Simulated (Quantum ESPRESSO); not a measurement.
```
Sr2H3NO6
1.0
    6.70433     0.00000     0.00000
   -3.35216     5.80612     0.00000
    0.00000     0.00000     3.59152
Sr H N O
2 3 1 6
Cartesian
  3.35217   1.93537   1.79576
  0.00000   3.87074   1.79576
  2.27616   3.94241   0.00000
 -1.07601   1.86370   0.00000
  2.15203   0.00000   0.00000
  0.00000   0.00000   1.79576
  0.63430   1.09863   1.79576
 -2.71786   4.70748   1.79576
  5.43574   0.00000   1.79576
  1.78808   3.09704   0.00000
 -1.56408   2.70908   0.00000
  3.12818   0.00000   0.00000
```
The cell comes from the Materials Project (a computed structure). It is Sr2H3NO6 in P-62m; whether this form has been observed was not checked. Stability against distortions was not tested. Forces on the atoms reach 0.47 eV/Å at this level.

A lattice sum over point charges, one formal value an element (Sr +2, H +1, N +5, O -2), with no Sternheimer factor, costs far less than a self-consistent run. Taken along the main axis of each site's self-consistent tensor, it gives:

```csv
site,"V along that axis, point charges (a.u.)"
"Sr (atoms 1, 2)",-0.006
"H (atoms 3, 4, 5)",-0.605
N (atom 6),0.452
"O1 (atoms 7, 8, 9)",0.649
"O2 (atoms 10, 11, 12)",0.287
```

Problem. How do the values of a PBE PAW density (pw.x of a modified build of Quantum ESPRESSO, JTH datasets) with the all-electron reconstruction of Petrilli and co-workers compare?

Solution. 
| site | Vzz, PAW (a.u.) | PAW over point charges |
|---|---|---|
| Sr | -0.376 | 66 |
| H | 0.439 | -0.7 |
| N | -0.066 | -0.1 |
| O1 | 2.235 | 3.4 |
| O2 | 1.327 | 4.6 |
Along that axis the sign differs on H, N.  Cores are frozen. Against all-electron runs on small test molecules, this scheme's |Vzz| missed by −3 to +1 % on H, under 1 % on N, −2 to +6 % on O. Sr had no test against all-electron runs.
